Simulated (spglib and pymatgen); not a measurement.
Space group I-42m (No. 121); a = b = 5.992 Å, c = 8.718 Å, α = β = γ = 90.00°

| atom | site | symmetry | x | y | z |
|---|---|---|---|---|---|
| K | 2a | -42m | 0.0000 | 0.0000 | 0.0000 |
| Sr | 2b | -42m | 0.0000 | 0.0000 | 0.5000 |
| Bi | 4d | -4.. | 0.0000 | 0.5000 | 0.2500 |
| O | 8i | ..m | 0.3093 | 0.3093 | 0.2328 |
| O | 4c | 222. | 0.0000 | 0.5000 | 0.0000 |

### Question
Do the factor-group analysis of the Γ-point phonons.

### Answer
Point group -42m, 10 atoms in the primitive cell, 30 modes. Γ = 2A1 + 2A2 + 2B1 + 6B2 + 9E. Acoustic: B2 + E. IR active: 5B2 + 8E. Raman active: 2A1 + 2B1 + 5B2 + 8E. Silent: 2A2. (Labels as in phonopy's character tables, standard setting.)

Structure: Materials Project mp-1223282, relaxed with DFT. (spglib and pymatgen; tolerance 0.01 Å.)
